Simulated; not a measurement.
Input for C2H4F2Si, SMILES F/C=C\[SiH2]F, PBE-D3(BJ)/def2-SVP.

Input for the program:
```yaml
crystal:
  periodic: [false, false, false]
  atoms:
    - {symbol: F, position_ang: [1.82640450, 0.90075575, -1.00943467]}
    - {symbol: C, position_ang: [1.74148957, -0.32234784, -0.45372858]}
    - {symbol: C, position_ang: [0.61173705, -0.74301534, 0.11662624]}
    - {symbol: Si, position_ang: [-0.93280217, 0.29914165, 0.19934600]}
    - {symbol: F, position_ang: [-2.07154261, -0.60694451, 0.93978093]}
    - {symbol: H, position_ang: [2.68471048, -0.86966591, -0.54312244]}
    - {symbol: H, position_ang: [0.62448350, -1.74990642, 0.54660755]}
    - {symbol: H, position_ang: [-1.43410907, 0.65233174, -1.15144960]}
    - {symbol: H, position_ang: [-0.72897128, 1.52713558, 1.00661840]}
basis:
  gaussian:
    orbitals: def2-SVP
hamiltonian:
  xc: pbe
  dispersion: d3bj
relax: {f_tol: 0.002, max_steps: 200}
```

Log of the run:

```
WARN dft: RAYON_NUM_THREADS=2 ignored (pool sized by the plan → 2); use --threads N
Functional definition: PBE
integrals: 0.04 GiB planned
1040 factors; their error is unknown
mean field: 0.23 GiB planned
mean field evaluation 1: about -15424.1752 eV, gradient 5.4e1 eV
mean field evaluation 2: about -15413.3107 eV, gradient 8.5e1 eV
mean field evaluation 4: about -15430.7869 eV, gradient 6.7e0 eV
mean field evaluation 8: about -15430.8233 eV, gradient 2.1e-1 eV
mean field evaluation 16: about -15430.8234 eV, gradient 1.0e-5 eV
mean field -15430.82342044 eV, -567.0723013133 hartree, gradient 1.0e-5 eV, S^2 0.000000; 0 other end points of the search recorded, 0 dependent functions left out
the calculation of the forces begins
reference -15430.82345180 eV, -567.0723024657 hartree; 24, 24 occupied and 70, 70 virtual orbitals, 1040 factors
relax step   1: F+E_penalty+E_count = -15430.99025224 eV  Δ(F+E_penalty+E_count) = +0.000e0 eV  max|allowed force component| = 2.911e-1 eV/Å  Δτ_max = 0.0000 Å  (27 SCF iters, accepted)
these checks for a lower state are left out or cut short: starts, cluster_reference, orbital_swaps, neighbouring_geometries, increment
integrals: 0.04 GiB planned
1040 factors; their error is unknown
mean field: 0.23 GiB planned
mean field -15430.83444945 eV, -567.0727066220 hartree, gradient 1.6e-5 eV, S^2 0.000000; 0 other end points of the search recorded, 0 dependent functions left out
the calculation of the forces begins
reference -15430.83448086 eV, -567.0727077762 hartree; 24, 24 occupied and 70, 70 virtual orbitals, 1040 factors
relax step   2: F+E_penalty+E_count = -15431.00087587 eV  Δ(F+E_penalty+E_count) = -1.062e-2 eV  max|allowed force component| = 1.233e-1 eV/Å  Δτ_max = 0.0116 Å  (31 SCF iters, accepted)
these checks for a lower state are left out or cut short: starts, cluster_reference, orbital_swaps, neighbouring_geometries, increment
integrals: 0.04 GiB planned
1040 factors; their error is unknown
mean field: 0.23 GiB planned
mean field -15430.83576190 eV, -567.0727548536 hartree, gradient 1.6e-5 eV, S^2 0.000000; 0 other end points of the search recorded, 0 dependent functions left out
the calculation of the forces begins
reference -15430.83579331 eV, -567.0727560079 hartree; 24, 24 occupied and 70, 70 virtual orbitals, 1040 factors
relax step   3: F+E_penalty+E_count = -15431.00200629 eV  Δ(F+E_penalty+E_count) = -1.130e-3 eV  max|allowed force component| = 3.111e-2 eV/Å  Δτ_max = 0.0049 Å  (32 SCF iters, accepted)
these checks for a lower state are left out or cut short: starts, cluster_reference, orbital_swaps, neighbouring_geometries, increment
integrals: 0.04 GiB planned
1040 factors; their error is unknown
mean field: 0.23 GiB planned
mean field evaluation 32: about -15430.9125 eV, gradient 3.2e-1 eV
mean field -15430.83577998 eV, -567.0727555181 hartree, gradient 1.6e-5 eV, S^2 0.000000; 0 other end points of the search recorded, 0 dependent functions left out
the calculation of the forces begins
reference -15430.83581137 eV, -567.0727566718 hartree; 24, 24 occupied and 70, 70 virtual orbitals, 1040 factors
relax step   4: F+E_penalty+E_count = -15431.00202378 eV  Δ(F+E_penalty+E_count) = -1.749e-5 eV  max|allowed force component| = 1.036e-2 eV/Å  Δτ_max = 0.0045 Å  (32 SCF iters, accepted)
these checks for a lower state are left out or cut short: starts, cluster_reference, orbital_swaps, neighbouring_geometries, increment
integrals: 0.04 GiB planned
1040 factors; their error is unknown
mean field: 0.23 GiB planned
mean field -15430.83581145 eV, -567.0727566745 hartree, gradient 1.2e-5 eV, S^2 0.000000; 0 other end points of the search recorded, 0 dependent functions left out
the calculation of the forces begins
reference -15430.83584285 eV, -567.0727578284 hartree; 24, 24 occupied and 70, 70 virtual orbitals, 1040 factors
relax step   5: F+E_penalty+E_count = -15431.00204241 eV  Δ(F+E_penalty+E_count) = -1.863e-5 eV  max|allowed force component| = 8.436e-3 eV/Å  Δτ_max = 0.0033 Å  (22 SCF iters, accepted)
these checks for a lower state are left out or cut short: starts, cluster_reference, orbital_swaps, neighbouring_geometries, increment
integrals: 0.04 GiB planned
1040 factors; their error is unknown
mean field: 0.23 GiB planned
mean field -15430.83581547 eV, -567.0727568222 hartree, gradient 2.6e-5 eV, S^2 0.000000; 0 other end points of the search recorded, 0 dependent functions left out
the calculation of the forces begins
reference -15430.83584686 eV, -567.0727579760 hartree; 24, 24 occupied and 70, 70 virtual orbitals, 1040 factors
relax step   6: F+E_penalty+E_count = -15431.00205032 eV  Δ(F+E_penalty+E_count) = -7.917e-6 eV  max|allowed force component| = 1.667e-3 eV/Å  Δτ_max = 0.0018 Å  (21 SCF iters, accepted)
integrals: 0.04 GiB planned
1040 factors; their error is unknown
mean field: 0.23 GiB planned
mean field evaluation 64: about -15430.8358 eV, gradient 1.7e-3 eV
mean field -15430.83581547 eV, -567.0727568222 hartree, gradient 2.6e-5 eV, S^2 0.000000; 1 other end points of the search recorded, 0 dependent functions left out
the calculation of the forces begins
reference -15430.83584686 eV, -567.0727579760 hartree; 24, 24 occupied and 70, 70 virtual orbitals, 1040 factors
Total energy: -15431.00208172 eV, -567.0788669943 hartree
Atom 0 at     1.834191     0.907577    -1.011210 Å, force     0.000102     0.000566    -0.000092 eV/Å
Atom 1 at     1.746254    -0.318595    -0.456095 Å, force    -0.001628    -0.000276     0.000807 eV/Å
Atom 2 at     0.611924    -0.745730     0.116364 Å, force     0.001125     0.000505    -0.000767 eV/Å
Atom 3 at    -0.937251     0.296536     0.201416 Å, force     0.001204    -0.001667     0.000319 eV/Å
Atom 4 at    -2.083460    -0.611673     0.949046 Å, force    -0.000577     0.000248     0.000235 eV/Å
Atom 5 at     2.696326    -0.874115    -0.544481 Å, force     0.000507    -0.000282    -0.000082 eV/Å
Atom 6 at     0.623382    -1.760161     0.547770 Å, force    -0.000853     0.000883    -0.000194 eV/Å
Atom 7 at    -1.443086     0.653002    -1.165842 Å, force    -0.000037    -0.000105    -0.000173 eV/Å
Atom 8 at    -0.726879     1.540643     1.014275 Å, force     0.000157     0.000129    -0.000052 eV/Å
Dipole moment:     0.344984    -0.125469    -0.059321 e Å
```

The calculation finished and met its thresholds.

Cost: very roughly 23 core-seconds.
